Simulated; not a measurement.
Gas-phase reaction in SMILES: CCCCCO → CCC[C@H](C)O
Each molecule is optimised on its own at B3LYP-D3(BJ)/def2-TZVP, one conformer each, not searched for the lowest. Frequencies are from the program.

Wanted: isomerisation energy (enthalpy at 298 K, with B3LYP-D3(BJ) rigid-rotor harmonic-oscillator terms), in kJ/mol. Valence correlation only, unless marked. Spin-orbit coupling is left out. Non-relativistic unless marked X2C. Basis-set limits of correlation are two-point, X^-3; Hartree-Fock from the larger set.

```json
[
 {"level": "PBE/def2-TZVPD", "program": "unnamed code", "isomerisation energy (kJ/mol)": "-15.2"},
 {"level": "PBE-D4/def2-TZVPD", "program": "unnamed code + dftd4", "isomerisation energy (kJ/mol)": "-16.8"}
]
```

Q: What does CCSD(T)/CBS(cc-pVTZ,cc-pVQZ) give?

A: -18.6 kJ/mol, so PBE-D4/def2-TZVPD differs from it by 1.8 kJ/mol.
